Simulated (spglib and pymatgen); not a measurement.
Space group P6₃/mmc (No. 194); a = 5.7933 Å, b = 5.7933 Å, c = 4.1936 Å, α = 90.00°, β = 90.00°, γ = 120.00°

| atom | site | symmetry | x | y | z |
|---|---|---|---|---|---|
| Pm | 2d | -6m2 | 0.6667 | 0.3333 | 0.2500 |
| Ni | 6h | mm2 | 0.1385 | 0.2770 | 0.2500 |

Do the factor-group analysis of the Γ-point phonons.

Point group 6/mmm, 8 atoms in the primitive cell, 24 modes. Γ = A1g + A2g + 2B1g + E1g + 3E2g + 2A2u + B1u + B2u + 3E1u + E2u. Acoustic: A2u + E1u. IR active: A2u + 2E1u. Raman active: A1g + E1g + 3E2g. Silent: A2g + 2B1g + B1u + B2u + E2u. (Labels as in phonopy's character tables, standard setting.)

Coordinates from mp-863718 of the Materials Project (computed, not measured). (spglib and pymatgen; tolerance 0.01 Å.)
